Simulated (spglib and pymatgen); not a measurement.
**Li$_{5}$In$_{4}$: a form to analyse**

The cell below is in an arbitrary setting: basis, origin, orientation and order of atoms are not standard.

```xyz
9
Lattice="5.9402 -4.0044 7.0290 2.0420 2.0709 -3.7508 7.0067 0.6187 7.1591" Properties=species:S:1:pos:R:3 pbc="T T T"
In     3.7264    -0.3550     2.6709
In    10.7312     0.3473     6.8723
In     6.4030    -1.0034     3.7701
In     6.4048    -1.0871     6.7279
Li     5.7293     1.6421     1.8610
Li    11.4067    -2.3819    11.7392
Li     9.0558    -1.6460     4.8596
Li     9.0173    -1.7199     7.8008
Li     8.1187     0.9801     5.7994
```

What is the symmetry of this crystal? Give space group, standard cell and sites.

Trigonal, point group -3m, Pearson symbol hP9; the primitive cell holds 9 atoms. Sites, in one of the equivalent choices of origin:

Space group P-3m1 (No. 164); a = b = 4.746 Å, c = 8.843 Å, α = β = 90.00°, γ = 120.00°

```
atom  site  symmetry       x       y       z
----  ----  --------  ------  ------  ------
Li      2d       3m.  0.6667  0.3333  0.3788
Li      1b      -3m.  0.0000  0.0000  0.5000
Li      2d       3m.  0.6667  0.3333  0.0465
In      2c       3m.  0.0000  0.0000  0.1677
In      2d       3m.  0.3333  0.6667  0.2939
```

The structure is the DFT-relaxed one (GGA, GGA+U or r2SCAN) of Materials Project entry mp-1079408. Worked out with spglib and pymatgen to 0.01 Å.
